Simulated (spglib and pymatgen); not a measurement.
This cell was written in a non-standard basis with a shifted origin.

```yaml
crystal:
  lattice:
    - [0.15010, -9.33915, -4.61392]
    - [-2.46987, -2.53058, 1.70312]
    - [-9.48193, 0.23743, -4.35296]
  atoms:
    - { symbol: Te, position: [0.10023, 0.13502, 0.63433] }
    - { symbol: Te, position: [0.85629, 0.64360, 0.86969] }
    - { symbol: Te, position: [0.60023, 0.13502, 0.13433] }
    - { symbol: Te, position: [0.52087, 0.64626, 0.70245] }
    - { symbol: Te, position: [0.76482, 0.13768, 0.46708] }
    - { symbol: Te, position: [0.26482, 0.13768, 0.96708] }
    - { symbol: Te, position: [0.35629, 0.64360, 0.36969] }
    - { symbol: Te, position: [0.02087, 0.64626, 0.20245] }
    - { symbol: Ti, position: [0.81055, 0.39064, 0.66839] }
    - { symbol: Ti, position: [0.31055, 0.39064, 0.16839] }
    - { symbol: Zr, position: [0.56055, 0.89064, 0.91839] }
    - { symbol: Zr, position: [0.06055, 0.89064, 0.41839] }
```

### Question
Determine the space group and list the independent atoms.

### Answer
Monoclinic, point group 2/m, Pearson symbol mP6; the primitive cell holds 6 atoms. Sites, in one of the equivalent choices of origin:

Space group P2/m (No. 10); a = 6.7925 Å, b = 3.9249 Å, c = 6.8686 Å, α = 90.00°, β = 90.12°, γ = 90.00°

```csv
atom,site,symmetry,x,y,z
Zr,1e,2/m,0.5000,0.5000,0.0000
Ti,1a,2/m,0.0000,0.0000,0.0000
Te,2n,m,0.1556,0.5000,0.7530
Te,2m,m,0.3237,0.0000,0.2556
```

The structure is the DFT-relaxed one (GGA, GGA+U or r2SCAN) of Materials Project entry mp-8677. (spglib and pymatgen; tolerance 0.01 Å.)
